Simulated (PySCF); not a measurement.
Gas-phase reaction: BH3 + 2 HBNH + 4 Cl2 → 2 BCl3.NH3 + BHCl2

Method: PySCF energies plus ideal-gas RRHO corrections (1 bar). † marks an energy on the PBE0/def2-TZVP geometry and frequencies; other levels use their own. MP2 freezes the core. 6-31G* has spherical d functions here. All species are closed-shell singlets. B3LYP is the form with VWN-RPA correlation. Adducts (BCl3.NH3) have no counterpoise correction, and HF, PBE, BLYP, B3LYP and PBE0 lack dispersion. HBNH, BCl3.NH3: computed as isolated molecules; such fragments, hydroxides, amides, oligomers or adducts are transient or little studied in the gas. MP2 isn't extrapolated to the basis-set limit.

```json
[
 {"level": "B3LYP/6-31G*", "ΔH°(298 K), kJ": "-1548"},
 {"level": "BLYP/def2-TZVP†", "ΔH°(298 K), kJ": "-1330"},
 {"level": "HF/def2-TZVP†", "ΔH°(298 K), kJ": "-1494"},
 {"level": "MP2/def2-TZVPP†", "ΔH°(298 K), kJ": "___"},
 {"level": "PBE/def2-TZVP†", "ΔH°(298 K), kJ": "___"},
 {"level": "PBE0/def2-SVP†", "ΔH°(298 K), kJ": "___"},
 {"level": "r2SCAN/def2-TZVP†", "ΔH°(298 K), kJ": "___"},
 {"level": "LDA/def2-TZVP†", "ΔH°(298 K), kJ": "-1688"}
]
```

Complete the blanks.


- MP2/def2-TZVPP†, ΔH°(298 K), kJ: -1647
- PBE/def2-TZVP†, ΔH°(298 K), kJ: -1493
- PBE0/def2-SVP†, ΔH°(298 K), kJ: -1742
- r2SCAN/def2-TZVP†, ΔH°(298 K), kJ: -1592
